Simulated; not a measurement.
# Mg on Ag(111): change of the work function, part 2 of 2

Aim: the work function of Ag(111) at several coverages of Mg (fcc site), and the dipole that each adsorbate carries.

Plane-wave DFT, PBE, built-in PAW.

So far, work function, upper face (eV): step 2 (the clean slab) 4.47; step 3 (37 atoms, coverage 0.111 ML, cell 3x3) 3.59; step 4 (17 atoms, coverage 0.25 ML, cell 2x2) 3.16.

## Step 5: Adsorbate added, k-mesh 6×6×1, coverage 0.5 ML

System of this step: Mg/Ag(111). The cell holds 18 atoms: 16 Ag and 2 Mg. Cell: a = 5.784 Å, b = 5.784 Å, c = 27.588 Å, α = 90.0°, β = 90.0°, γ = 60.0°. Vacuum lies along c.

input.yaml

```yaml
crystal:
  lattice:
    - [5.7841334702, 1.0e-10, 0.0]
    - [2.892066735, 5.0092065241, 0.0]
    - [0.0, 0.0, 27.5881159926]
  atoms:
    - { symbol: Ag, position: [0.0, 0.0, 0.3262274235] }
    - { symbol: Ag, position: [0.1666666667, 0.1666666667, 0.4118208944] }
    - { symbol: Ag, position: [0.3333333333, 0.3333333333, 0.4984045679] }
    - { symbol: Ag, position: [0.0, 0.0, 0.5858044552] }
    - { symbol: Ag, position: [0.0, 0.5, 0.3262274235] }
    - { symbol: Ag, position: [0.1666666667, 0.6666666667, 0.4118208944] }
    - { symbol: Ag, position: [0.3333333333, 0.8333333333, 0.4984045679] }
    - { symbol: Ag, position: [0.0, 0.5, 0.5858044552] }
    - { symbol: Ag, position: [0.5, 0.0, 0.3262274235] }
    - { symbol: Ag, position: [0.6666666667, 0.1666666667, 0.4118208944] }
    - { symbol: Ag, position: [0.8333333333, 0.3333333333, 0.4984045679] }
    - { symbol: Ag, position: [0.5, 0.0, 0.5858044552] }
    - { symbol: Ag, position: [0.5, 0.5, 0.3262274235] }
    - { symbol: Ag, position: [0.6666666667, 0.6666666667, 0.4118208944] }
    - { symbol: Ag, position: [0.8333333333, 0.8333333333, 0.4984045679] }
    - { symbol: Ag, position: [0.5, 0.5, 0.5858044552] }
    - { symbol: Mg, position: [0.1666666667, 0.1666666667, 0.6737725765] }
    - { symbol: Mg, position: [0.6666666667, 0.1666666667, 0.6737725765] }
kpoints:
  mp_grid: { grid: [6, 6, 1] }
hamiltonian:
  xc: pbe
scf:
  occupations: { method: fermi_dirac, width: 0.1 }
  convergence: { dr2_threshold: 1.0e-08 }
efield:
  axis: 3
  dipole_correction: true
  ramp_position: 0.97
  ramp_width: 0.06
relax:
  f_tol: 0.02
  max_steps: 60
  constraints: [{ sites: [0, 1, 4, 5, 8, 9, 12, 13] }]
output:
  dos: { projected: true, e_range: [-8, 4] }
  write_potential: true
  write_density: true
  volumetric_format: npy
  elf: true
```

Launch:

```console
dft run input.yaml --threads 4 --pin off --max-ram 16384MiB --backend cpu --events-out ev --progress --plain --runs-dir out
```

Run time: 6.4 min. Hardware: 4 threads of Intel Xeon Platinum 8259CL at 2.50GHz (Skylake/Cascade Lake), shared host; peak memory 4.2 GiB.

Relaxation path:

| step | energy less that of the first step (eV) | largest force component (eV/Å) |
| --- | --- | --- |
| 1 | 0.0000 | 0.2699 |
| 2 | -0.0446 | 0.1326 |
| 3 | -0.0574 | 0.0637 |
| 4 | -0.0621 | 0.0089 |
| 5 | -0.0626 | 0.0050 |
| 6 | -0.0627 | 0.0032 |

Forces are held to the 4 operations that the run works with; a distortion that breaks them can't arise in this run.

The atoms that moved most (Å):

| atom | dx | dy | dz | length |
| --- | --- | --- | --- | --- |
| Mg17 | 0.000 | -0.276 | -0.154 | 0.316 |
| Mg18 | 0.000 | -0.276 | -0.154 | 0.316 |
| Ag8 | 0.000 | 0.010 | 0.086 | 0.087 |
| Ag16 | 0.000 | 0.010 | 0.086 | 0.087 |
| Ag12 | 0.000 | -0.017 | -0.030 | 0.034 |
| Ag4 | 0.000 | -0.017 | -0.030 | 0.034 |
| Ag11 | 0.000 | 0.002 | 0.021 | 0.021 |
| Ag3 | 0.000 | 0.002 | 0.021 | 0.021 |

The relaxed structure:

```xyz
18
Lattice="5.7841 0.0000 0.0000 2.8921 5.0092 0.0000 0.0000 0.0000 27.5881" Properties=species:S:1:pos:R:3
Ag    0.0000    0.0000    9.0000
Ag    1.4460    0.8349   11.3614
Ag    2.8921    1.6713   13.7714
Ag    0.0000   -0.0167   16.1314
Ag    1.4460    2.5046    9.0000
Ag    2.8921    3.3395   11.3614
Ag    4.3381    4.1651   13.7456
Ag    1.4460    2.5146   16.2473
Ag    2.8921    0.0000    9.0000
Ag    4.3381    0.8349   11.3614
Ag    5.7841    1.6713   13.7714
Ag    2.8921   -0.0167   16.1314
Ag    4.3381    2.5046    9.0000
Ag    5.7841    3.3395   11.3614
Ag    7.2302    4.1651   13.7456
Ag    4.3381    2.5146   16.2473
Mg    1.4460    0.5586   18.4343
Mg    4.3381    0.5586   18.4343
```

The density of states has structure finer than the step of the table below, so its rows give means over 0.25 eV, whole bins alone (the curve runs from -8 to 1.98 eV). Peaks (eV: height): -4.480: 75.2, -4.390: 72.9, -3.910: 73.2, -3.850: 82.4, -3.550: 69.4, -3.040: 74.3, -2.980: 89.1.

Density of states against energy, zero at the Fermi level; means over each step:

energy (eV), density of states (states/eV a cell) and a bar:
```
    -7.50        0.0 
    -7.25        0.8 
    -7.00        1.1 #
    -6.75        1.3 #
    -6.50        2.7 #
    -6.25        6.3 ###
    -6.00       30.0 ###############
    -5.75       53.8 ##########################
    -5.50       47.8 #######################
    -5.25       36.7 ##################
    -5.00       35.1 #################
    -4.75       50.7 #########################
    -4.50       61.8 ##############################
    -4.25       51.1 #########################
    -4.00       51.2 #########################
    -3.75       50.8 #########################
    -3.50       58.2 ############################
    -3.25       47.0 #######################
    -3.00       61.3 ##############################
    -2.75       12.5 ######
    -2.50        4.1 ##
    -2.25        5.1 ##
    -2.00        3.3 ##
    -1.75        4.9 ##
    -1.50        5.5 ###
    -1.25        4.6 ##
    -1.00        4.7 ##
    -0.75        3.9 ##
    -0.50        5.2 ###
    -0.25        6.7 ###
     0.00        8.8 ####
     0.25        4.4 ##
     0.50        5.6 ###
     0.75        4.8 ##
     1.00        5.1 ##
     1.25        7.6 ####
     1.50        8.5 ####
     1.75        5.3 ###
```

The relaxation took 6 steps and lowered the energy by 0.063 eV; the largest force on the free atoms ends at 0.0032 eV/Å.

The covered face has 3.66 eV, -0.81 eV against the clean one; the bare back face has moved by +0.05 eV, a measure of how thin the slab is.

## Step 6: The covered slab, k-mesh 12×12×1, coverage 1 ML

System of this step: Mg/Ag(111). The cell holds 5 atoms: 4 Ag and 1 Mg. Cell: a = 2.892 Å, b = 2.892 Å, c = 27.588 Å, α = 90.0°, β = 90.0°, γ = 60.0°. Vacuum lies along c.

input.yaml, the sections that differ from step 5:

```yaml
crystal:
  lattice:
    - [2.8920667351, 0.0, 0.0]
    - [1.4460333675, 2.504603262, 0.0]
    - [0.0, 0.0, 27.5881159926]
  atoms:
    - { symbol: Ag, position: [0.0, 0.0, 0.3262274235] }
    - { symbol: Ag, position: [0.3333333333, 0.3333333333, 0.4118208944] }
    - { symbol: Ag, position: [0.6666666667, 0.6666666667, 0.4984045679] }
    - { symbol: Ag, position: [0.0, 0.0, 0.5858044552] }
    - { symbol: Mg, position: [0.3333333333, 0.3333333333, 0.6737725765] }
kpoints:
  mp_grid: { grid: [12, 12, 1] }
relax:
  f_tol: 0.02
  max_steps: 60
  constraints: [{ sites: [0, 1] }]
output:
  write_potential: true
  write_density: true
  volumetric_format: npy
# hamiltonian, scf, efield: as in step 5
```

Run time: 18 s. Hardware: 4 threads; peak memory 0.65 GiB; 68 s of CPU time.

Step by step:

| step | energy less that of the first step (eV) | largest force component (eV/Å) |
| --- | --- | --- |
| 1 | 0.0000 | 0.0457 |
| 2 | -0.0009 | 0.0403 |
| 3 | -0.0013 | 0.0014 |

Forces are held to the 6 operations that the run works with; a distortion that breaks them can't arise in this run.

The atoms that moved most (Å):

| atom | dx | dy | dz | length |
| --- | --- | --- | --- | --- |
| Mg5 | 0.000 | 0.000 | 0.054 | 0.054 |
| Ag4 | 0.000 | 0.000 | 0.030 | 0.030 |
| Ag3 | 0.000 | 0.000 | 0.009 | 0.009 |

The relaxed structure:

```xyz
5
Lattice="2.8921 0.0000 0.0000 1.4460 2.5046 0.0000 0.0000 0.0000 27.5881" Properties=species:S:1:pos:R:3
Ag    0.0000    0.0000    9.0000
Ag    1.4460    0.8349   11.3614
Ag    2.8921    1.6697   13.7591
Ag    0.0000    0.0000   16.1910
Mg    1.4460    0.8349   18.6423
```

The relaxation took 3 steps and lowered the energy by 0.0013 eV; the largest force on the free atoms ends at 0.0014 eV/Å.

The covered face has 3.92 eV, -0.55 eV against the clean one; the bare back face has moved by -0.05 eV, a measure of how thin the slab is.

## Step 7: Work function against coverage

This step: plane-wave DFT, PBE, built-in PAW; work function against coverage.

The runs are now put side by side.

This step gave:

| Property | Result |
| --- | --- |
| work function of the clean face | 4.469 eV |
| largest change of the work function | -1.306 eV |

Work function of the covered face against coverage:

| coverage (adsorbates/nm²) | work function of the covered face (eV) |
| --- | --- |
| 0.00 | 4.47 |
| 1.53 | 3.59 |
| 3.45 | 3.16 |
| 6.90 | 3.66 |
| 13.81 | 3.92 |

The dipole per adsorbate comes from the change of the cell's dipole. Coverage, by row:

| coverage (1/nm²) | coverage (ML) | work function (eV) | change (eV) | dipole per adsorbate, positive end outwards (debye) | mean height of the added atoms over the highest substrate atom (Å) |
| --- | --- | --- | --- | --- | --- |
| 1.534 | 0.1111 | 3.594 | -0.8755 | 1.543 | 2.118 |
| 3.451 | 0.25 | 3.163 | -1.306 | 1.019 | 2.044 |
| 6.903 | 0.5 | 3.662 | -0.807 | 0.329 | 2.187 |
| 13.81 | 1 | 3.924 | -0.5457 | 0.094 | 2.451 |

## Step 8: What came out

| Item | Value |
| --- | --- |
| work function of the clean face | 4.47 eV |
| work function at 0.11 ML | 3.59 eV |
| work function at 0.25 ML | 3.16 eV |
| work function at 0.5 ML | 3.66 eV |
| work function at 1 ML | 3.92 eV |
| dipole per adsorbate at 0.11 ML, positive end outwards | 1.54 D |

In words: Mg lowers the work function of Ag(111) at the lowest coverage, by 0.88 eV: the adsorbate layer has its positive end outwards. The dipole per adsorbate falls from 1.54 to 0.09 D as the layer fills. Neighbouring dipoles depolarise each other, and heights and bonding change with coverage too. The work function passes a minimum near 0.25 ML among the coverages run and rises again. The slab has 4 layers, at the tabulated experimental lattice constant, one starting site was run, and quantum-size effects of a slab this thin can reach one or two tenths of an eV.

[Logs are printed without paths, hosts, clocks, repeated set-up lines and the standing remarks that a program may print on its own settings, such as how far it seeks lower states.]

[Hosts, paths, dates, database ids (printed as entryN), source tags and the programs' standing remarks are cut or masked in the printed files.]

[Maps of the electrostatic potential energy from the program leave out the sawtooth potential of an applied field or a dipole correction, so their vacuum need not be flat; planar profiles and work functions include it.]

[The density of states shown here was stored with 400 of the rows of the run's finer table, so its peaks can read low, often by over a quarter, or be missed, and its means over a window can be off by a tenth or more.]
